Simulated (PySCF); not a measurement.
Gas-phase reaction: 2 SiH₂ + 3 O₂ = 2 SiO(OH)₂

Energies from PySCF (xtb for GFN2), thermal terms from the rigid-rotor harmonic-oscillator model, ideal gas at 1 bar. † marks an energy on the PBE0/def2-TZVP geometry and frequencies; other levels use their own. CCSD(T) freezes the core. Open shells (unrestricted): O₂ (multiplicity 3); the rest are closed-shell singlets. GFN2 has no spin-polarisation term. SiO(OH)₂: computed as isolated molecules; such fragments, hydroxides, amides, oligomers or adducts are transient or little studied in the gas. CCSD(T) isn't extrapolated to the basis-set limit; its ΔH°(298 K) is -1831.9 kJ in def2-SVP and -2087.7 kJ in def2-TZVPP. The harmonic model lacks anharmonicity and excited electronic states, which grow with temperature; levels with a mode under 35 cm⁻¹ are left out. Internal rotation in SiO(OH)₂ is treated as a harmonic vibration of one conformer, which makes the entropy rough.

| level | ΔE electronic, kJ | ΔH°(298 K), kJ | ΔS°(298 K), J/K | ΔG°(800 K), kJ |
|---|---|---|---|---|
| BLYP/def2-TZVP† | -1988 | -1922 | -446 | -1567 |
| CCSD(T)/def2-SVP† | -1898 | -1832 | -446 | -1477 |
| GFN2-xTB | -2965 | -2903 | -440 | -2553 |
| PBE/def2-SVP | -1860 | -1797 | -440 | -1448 |
| r2SCAN/def2-TZVP† | -2109 | -2043 | -446 | -1688 |
ΔH° is lowest at GFN2-xTB and highest at PBE/def2-SVP. No reference value is set beside these.
